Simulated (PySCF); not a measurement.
Gas-phase reaction: Si2H5 + C3H4 (propyne) + 3 Si(CH3)4 → 5 (CH3)3Si

Computed with PySCF and rigid-rotor harmonic-oscillator thermochemistry at 1 bar. † marks an energy on the PBE0/def2-TZVP geometry and frequencies; other levels use their own. MP2 freezes the core. Open shells (unrestricted): Si2H5 (multiplicity 2), (CH3)3Si (multiplicity 2); the rest are closed-shell singlets. Si2H5, (CH3)3Si: computed as isolated molecules; such fragments, hydroxides, amides, oligomers or adducts are transient or little studied in the gas. MP2 isn't extrapolated to the basis-set limit.

r2SCAN/def2-TZVP† gives ΔH°(298 K) = 282 kJ.

What do BLYP/def2-TZVP†, PBE0/def2-TZVP, MP2/def2-SVP† give?

BLYP/def2-TZVP†: 329 kJ; PBE0/def2-TZVP: 287 kJ; MP2/def2-SVP†: 350 kJ. For scale, ΔH°(298 K) is 282 kJ at this level, 378 kJ at ωB97M-V/def2-TZVP†, and runs from 240 to 526 kJ over the 18 levels computed.
